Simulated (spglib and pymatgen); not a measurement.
Simulated powder pattern, Fe Kα, λ = 1.93735 Å (kinematic, ideal powder, no thermal factors, no anomalous dispersion; the 14 strongest lines at most, above 1 %, up to 2θ = 90°):

```tsv
2θ (°)	I/Imax (%)
27.11	9.1
31.41	2.9
45.01	57
53.34	100
55.92	19
72.30	2.6
74.49	1.4
83.06	21
89.38	34
```

Question: Which structure gives this pattern?
A) Yb5CdCu2, I4/mcm (No. 140), a = b = 7.7779 Å, c = 14.3935 Å, α = β = γ = 90.00°
B) YbCu4Pd, F-43m (No. 216), a = b = c = 6.9946 Å, α = β = γ = 90.00°
C) YbCdNi4, F-43m (No. 216), a = b = c = 6.9056 Å, α = β = γ = 90.00°
D) YbCdCu4, F-43m (No. 216), a = b = c = 7.1574 Å, α = β = γ = 90.00°

Answer: D, YbCdCu4, F-43m (No. 216), a = b = c = 7.1574 Å, α = β = γ = 90.00°

Other candidates: Yb5CdCu2, DFT-relaxed, Materials Project mp-1190072; YbCu4Pd, DFT-relaxed, Materials Project mp-1077750; YbCdNi4, DFT-relaxed, Materials Project mp-1077738.

The structure is the DFT-relaxed one (GGA, GGA+U or r2SCAN) of Materials Project entry mp-12009. (spglib and pymatgen; tolerance 0.01 Å.)
